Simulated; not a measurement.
Input file for the program: R-r2SCAN/def2-TZVPPD on CH4S (SMILES CS) with ghost functions, monomers drawn apart or pushed together. Files ending in .json are basis or fitting sets from the Basis Set Exchange.

Input for the program:
```yaml
crystal:
  periodic: [false, false, false]
  atoms:
    - {symbol: C, position_ang: [-0.58448056, 0.55068807, 5.73038671]}
    - {symbol: S, position_ang: [0.50918974, -0.75431465, 6.37915089]}
    - {symbol: H, position_ang: [-1.50906840, 0.13151360, 5.33896714]}
    - {symbol: H, position_ang: [-0.82262881, 1.19808486, 6.57261393]}
    - {symbol: H, position_ang: [-0.08618189, 1.14365988, 4.96566932]}
    - {symbol: H, position_ang: [0.62210534, -1.44550847, 5.23219067]}
basis:
  gaussian:
    orbitals: def2-TZVPPD.json
    ghost_atoms:
      - {symbol: P, position_ang: [0.21242881, -1.01428046, 1.20216667]}
      - {symbol: H, position_ang: [-0.99159670, -0.30691906, 0.95595690]}
      - {symbol: H, position_ang: [1.00744067, 0.15961408, 1.20616193]}
      - {symbol: H, position_ang: [0.44516401, -1.28152359, -0.17060814]}
hamiltonian:
  xc: {name: r2SCAN}
scf: {lower_state_search: off}
```

Output:

```
Functional definition: r2SCAN
[...]
these checks for a lower state are left out or cut short: stability, starts, cluster_reference, orbital_swaps, neighbouring_geometries, increment
integrals: 0.17 GiB planned
1195 factors; their error is unknown
mean field: 1.15 GiB planned
mean field evaluation 1: about -11931.6482 eV, gradient 4.8e1 eV
mean field evaluation 2: about -11925.9736 eV, gradient 6.3e1 eV
mean field evaluation 4: about -11936.9271 eV, gradient 2.2e0 eV
mean field evaluation 8: about -11936.9374 eV, gradient 2.9e-2 eV
mean field evaluation 16: about -11936.9119 eV, gradient 3.2e-5 eV
mean field -11936.91194393 eV, -438.6734228098 hartree, gradient 2.5e-6 eV, S^2 0.000000; 0 other end points of the search recorded, 0 dependent functions left out
reference -11936.91196144 eV, -438.6734234532 hartree; 13, 13 occupied and 242, 242 virtual orbitals, 1195 factors
Total energy: -11936.91196144 eV, -438.6734234532 hartree
Checks for a lower state left out: stability, starts, cluster_reference, orbital_swaps, neighbouring_geometries, increment
```

The run converged.

Cost: about 2.9 core-seconds (a rough figure).
